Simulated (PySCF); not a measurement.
Gas-phase reaction: 2 TeF₆ + H₂Te + 2 N ⇌ N₂H₂ + 3 TeF₄

Computed with PySCF (xtb for GFN2) and rigid-rotor harmonic-oscillator thermochemistry at 1 bar. † marks an energy on the PBE0/def2-TZVP geometry and frequencies; other levels use their own. MP2 and CCSD(T) freeze the core. Open shells (unrestricted): N (multiplicity 4); the rest are closed-shell singlets. GFN2 has no spin-polarisation term. Te: scalar-relativistic def2 core potential, no spin-orbit coupling. MP2 isn't extrapolated to the basis-set limit. CCSD(T) isn't extrapolated to the basis-set limit. Warning, point group unlike the PBE0 one: TeF₄ (GFN2-xTB).

```csv
level,"ΔH°(298 K), kJ"
BLYP/def2-TZVP†,-1109
CCSD(T)/def2-SVP†,-770
GFN2-xTB,-1687
HF/def2-TZVP†,-322
M06-2X/def2-TZVP†,-872
MP2/def2-SVP†,___
MP2/def2-TZVPP†,-866
PBE/def2-SVP,-1057
PBE0/def2-TZVP,___
r2SCAN/def2-TZVP†,___
LDA/def2-TZVP†,___
```

Question: Complete the blanks.

Answer: 
- MP2/def2-SVP†, ΔH°(298 K), kJ: -784
- PBE0/def2-TZVP, ΔH°(298 K), kJ: -930
- r2SCAN/def2-TZVP†, ΔH°(298 K), kJ: -891
- LDA/def2-TZVP†, ΔH°(298 K), kJ: -1163
